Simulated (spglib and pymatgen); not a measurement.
Total pair distribution g(r) of the ideal crystal, all pairs weighted alike, broadened by a Gaussian of σ = 0.08 Å:

```json
[
 {"r (Å)": "2.4", "g(r)": "0.00"},
 {"r (Å)": "2.5", "g(r)": "0.17"},
 {"r (Å)": "2.6", "g(r)": "2.00"},
 {"r (Å)": "2.7", "g(r)": "6.39"},
 {"r (Å)": "2.8", "g(r)": "6.71"},
 {"r (Å)": "2.9", "g(r)": "2.85"},
 {"r (Å)": "3.0", "g(r)": "0.52"},
 {"r (Å)": "3.1", "g(r)": "0.05"},
 {"r (Å)": "3.2", "g(r)": "0.00"},
 {"r (Å)": "3.3", "g(r)": "0.00"},
 {"r (Å)": "3.4", "g(r)": "0.01"},
 {"r (Å)": "3.5", "g(r)": "0.11"},
 {"r (Å)": "3.6", "g(r)": "0.37"},
 {"r (Å)": "3.7", "g(r)": "0.65"},
 {"r (Å)": "3.8", "g(r)": "0.58"},
 {"r (Å)": "3.9", "g(r)": "0.75"},
 {"r (Å)": "4.0", "g(r)": "1.26"},
 {"r (Å)": "4.1", "g(r)": "0.75"},
 {"r (Å)": "4.2", "g(r)": "0.18"},
 {"r (Å)": "4.3", "g(r)": "0.03"},
 {"r (Å)": "4.4", "g(r)": "0.03"},
 {"r (Å)": "4.5", "g(r)": "0.36"},
 {"r (Å)": "4.6", "g(r)": "1.45"},
 {"r (Å)": "4.7", "g(r)": "2.53"},
 {"r (Å)": "4.8", "g(r)": "3.76"},
 {"r (Å)": "4.9", "g(r)": "3.29"},
 {"r (Å)": "5.0", "g(r)": "0.95"},
 {"r (Å)": "5.1", "g(r)": "0.08"},
 {"r (Å)": "5.2", "g(r)": "0.02"},
 {"r (Å)": "5.3", "g(r)": "0.26"},
 {"r (Å)": "5.4", "g(r)": "1.08"},
 {"r (Å)": "5.5", "g(r)": "1.40"},
 {"r (Å)": "5.6", "g(r)": "0.93"},
 {"r (Å)": "5.7", "g(r)": "0.79"},
 {"r (Å)": "5.8", "g(r)": "0.77"},
 {"r (Å)": "5.9", "g(r)": "1.05"},
 {"r (Å)": "6.0", "g(r)": "0.83"}
]
```

Pick the candidate that matches the pair distribution.
A) MnSe, P4/nmm, origin choice 1 (No. 129), a = b = 3.6133 Å, c = 6.2464 Å, α = β = γ = 90.00°
B) BiPd3, Fm-3m (No. 225), a = b = c = 6.5262 Å, α = β = γ = 90.00°
C) Mn11Pd21, P4/mmm (No. 123), a = b = 8.0275 Å, c = 7.4325 Å, α = β = γ = 90.00°
D) CdPd3, Pm-3m (No. 221), a = b = c = 3.9970 Å, α = β = γ = 90.00°

C, Mn11Pd21, P4/mmm (No. 123), a = b = 8.0275 Å, c = 7.4325 Å, α = β = γ = 90.00°

Other candidates: MnSe, DFT-relaxed, Materials Project mp-604910; CdPd3, DFT-relaxed, Materials Project mp-1183655; BiPd3, DFT-relaxed, Materials Project mp-1227285.

The structure is the DFT-relaxed one (GGA, GGA+U or r2SCAN) of Materials Project entry mp-758104. By spglib and pymatgen, symprec 0.01 Å.
